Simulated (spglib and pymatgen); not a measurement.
A powder of Dy2Tc2O7 is cubic.

Simulated powder pattern, Co Kα, λ = 1.79026 Å (kinematic, ideal powder, no thermal factors, no anomalous dispersion; the 18 strongest lines at most, above 1 %, up to 2θ = 90°):

| 2θ (°) | I/Imax (%) |
|---|---|
| 17.29 | 5.3 |
| 33.45 | 2.3 |
| 34.98 | 100 |
| 40.61 | 32 |
| 44.44 | 5.5 |
| 53.59 | 2.3 |
| 58.79 | 46 |
| 61.77 | 1.8 |
| 70.27 | 42 |
| 73.90 | 9.4 |
| 76.58 | 1.0 |
| 87.91 | 7.4 |

### Question
Index the lines and give the lattice centring and cell parameters.

### Answer
With 1/d² = (h² + k² + l²)/a², the values of sin²θ stand in the ratios 3 : 11 : 12 : 16 : 19 : 27 : 32 : 35 : 44 : 48 : 51 : 64. Centring F, a = 10.317 Å, b = 10.317 Å, c = 10.317 Å, α = 90.00°, β = 90.00°, γ = 90.00°. Lines: 17.29° (111), 33.45° (311), 34.98° (222), 40.61° (400), 44.44° (331), 53.59° (511)+(333), 58.79° (440), 61.77° (531), 70.27° (622), 73.90° (444), 76.58° (711)+(551), 87.91° (800). The structure behind the pattern has space group Fd-3m, origin choice 1 (No. 227); the lines alone need not fix it.

The structure is the DFT-relaxed one (GGA, GGA+U or r2SCAN) of Materials Project entry mp-558960. Worked out with spglib and pymatgen to 0.01 Å.
